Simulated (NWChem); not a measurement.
Isomers of C₂H₄BFO₂, each optimised at B3LYP/6-31G* with NWChem, gas phase unless a solvent is named. Flexible species stand in one conformer each, which need not be the lowest. Pople sets run with spherical d functions. Relative energies count from the lowest isomer at each level and are electronic, without zero-point energy, on those geometries.

A: O(B(F)C=O)C
B: OB(O)/C=C\F
C: OB1[C@H](F)CO1
D: C1OB(OC1)F

| quantity | A | B | C | D |
|---|---|---|---|---|
| relative energy, PBE/def2-TZVP (kcal/mol) | 41.3 | 30.8 | [?] | 0.0 |
| relative energy, PBE0/def2-TZVP (kcal/mol) | 46.0 | 35.1 | [?] | 0.0 |
| relative energy, LDA (Slater exchange, VWN5)/def2-TZVP (kcal/mol) | 50.2 | 34.8 | [?] | 0.0 |

Fill in the missing entries.


- relative energy, PBE/def2-TZVP (kcal/mol), C: 49.4
- relative energy, PBE0/def2-TZVP (kcal/mol), C: 52.5
- relative energy, LDA (Slater exchange, VWN5)/def2-TZVP (kcal/mol), C: 52.1
